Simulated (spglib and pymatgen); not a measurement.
Space group Pnma (No. 62); a = 13.3504 Å, b = 7.8011 Å, c = 6.2473 Å, α = 90.00°, β = 90.00°, γ = 90.00°

```tsv
atom	site	symmetry	x	y	z
Mn	4c	.m.	0.2327	0.2500	0.5061
Mn	4a	-1	0.0000	0.0000	0.0000
Si	4c	.m.	0.4112	0.2500	0.0944
Se	4c	.m.	0.0923	0.7500	0.2333
Se	4c	.m.	0.0685	0.2500	0.2578
Se	8d	1	0.3324	0.0202	0.2506
```

Primitive lattice vectors (Å):
```
13.3504   0.0000   0.0000
 0.0000   7.8011   0.0000
 0.0000   0.0000   6.2473
```

### Question
Compute the reciprocal basis b1, b2, b3 (a_i·b_j = 2π δ_ij).

### Answer
rows in 1/Å:
```
0.4706  0.0000  0.0000
0.0000  0.8054  0.0000
0.0000  0.0000  1.0057
```

Zone volume 0.3812 Å⁻³.

### Question
Reduce the Γ-centred 2×4×4 Monkhorst–Pack mesh by symmetry and time reversal: how many points are left?

### Answer
18 of 32.

Structure: Materials Project mp-17367, relaxed with DFT. By spglib and pymatgen, symprec 0.01 Å.
